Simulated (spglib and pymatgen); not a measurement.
Space group Fm-3m (No. 225); a = b = c = 11.5773 Å, α = β = γ = 90.00°

```json
[
 {"atom": "K", "site": "4b", "symmetry": "m-3m", "x": "0.5000", "y": "0.5000", "z": "0.5000"},
 {"atom": "Cs", "site": "8c", "symmetry": "-43m", "x": "0.2500", "y": "0.2500", "z": "0.2500"},
 {"atom": "Pr", "site": "4a", "symmetry": "m-3m", "x": "0.0000", "y": "0.0000", "z": "0.0000"},
 {"atom": "Cl", "site": "24e", "symmetry": "4m.m", "x": "0.0000", "y": "0.0000", "z": "0.2379"}
]
```

### Question
Generate every atomic position in the conventional cell.

### Answer
40 atoms, in fractional coordinates:

```csv
atom,x,y,z
K,0.0000,0.0000,0.5000
K,0.0000,0.5000,0.0000
K,0.5000,0.0000,0.0000
K,0.5000,0.5000,0.5000
Cs,0.2500,0.2500,0.2500
Cs,0.2500,0.2500,0.7500
Cs,0.2500,0.7500,0.2500
Cs,0.2500,0.7500,0.7500
Cs,0.7500,0.2500,0.2500
Cs,0.7500,0.2500,0.7500
Cs,0.7500,0.7500,0.2500
Cs,0.7500,0.7500,0.7500
Pr,0.0000,0.0000,0.0000
Pr,0.0000,0.5000,0.5000
Pr,0.5000,0.0000,0.5000
Pr,0.5000,0.5000,0.0000
Cl,0.0000,0.0000,0.2379
Cl,0.0000,0.0000,0.7621
Cl,0.0000,0.2379,0.0000
Cl,0.0000,0.2621,0.5000
Cl,0.0000,0.5000,0.2621
Cl,0.0000,0.5000,0.7379
Cl,0.0000,0.7379,0.5000
Cl,0.0000,0.7621,0.0000
Cl,0.2379,0.0000,0.0000
Cl,0.2379,0.5000,0.5000
Cl,0.2621,0.0000,0.5000
Cl,0.2621,0.5000,0.0000
Cl,0.5000,0.0000,0.2621
Cl,0.5000,0.0000,0.7379
Cl,0.5000,0.2379,0.5000
Cl,0.5000,0.2621,0.0000
Cl,0.5000,0.5000,0.2379
Cl,0.5000,0.5000,0.7621
Cl,0.5000,0.7379,0.0000
Cl,0.5000,0.7621,0.5000
Cl,0.7379,0.0000,0.5000
Cl,0.7379,0.5000,0.0000
Cl,0.7621,0.0000,0.0000
Cl,0.7621,0.5000,0.5000
```

Structure: Materials Project mp-1112721, relaxed with DFT. Worked out with spglib and pymatgen to 0.01 Å.
